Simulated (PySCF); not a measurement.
Gas-phase reaction: 3 Cl + 2 CH2 ⇌ CCl3 + CH4

Computed with PySCF (xtb for GFN2) and rigid-rotor harmonic-oscillator thermochemistry at 1 bar. Table values come from the NASA 1993 polynomials. † marks an energy on the PBE0/def2-TZVP geometry and frequencies; other levels use their own. CCSD(T) freezes the core. Open shells (unrestricted): Cl (multiplicity 2), CH2 (multiplicity 3), CCl3 (multiplicity 2); the rest are closed-shell singlets. GFN2 has no spin-polarisation term. Spin-orbit splitting is ignored; it lowers the true energy and changes the entropy of Cl. CCSD(T) isn't extrapolated to the basis-set limit. The table's entry may be an old estimate for CH2, CCl3 (not checked at source).

```tsv
level	ΔH°(298 K), kJ
table	-1136.6
BLYP/def2-TZVP†	-1124.5
CCSD(T)/def2-SVP†	___
GFN2-xTB	-1469.5
PBE/def2-SVP	___
PBE0/def2-SVP†	-1142.6
ωB97X-V/def2-TZVP†	___
```

Question: Some entries are withheld; supply them.

Answer: 
- CCSD(T)/def2-SVP†, ΔH°(298 K), kJ: -1028.5
- PBE/def2-SVP, ΔH°(298 K), kJ: -1210.7
- ωB97X-V/def2-TZVP†, ΔH°(298 K), kJ: -1181.6
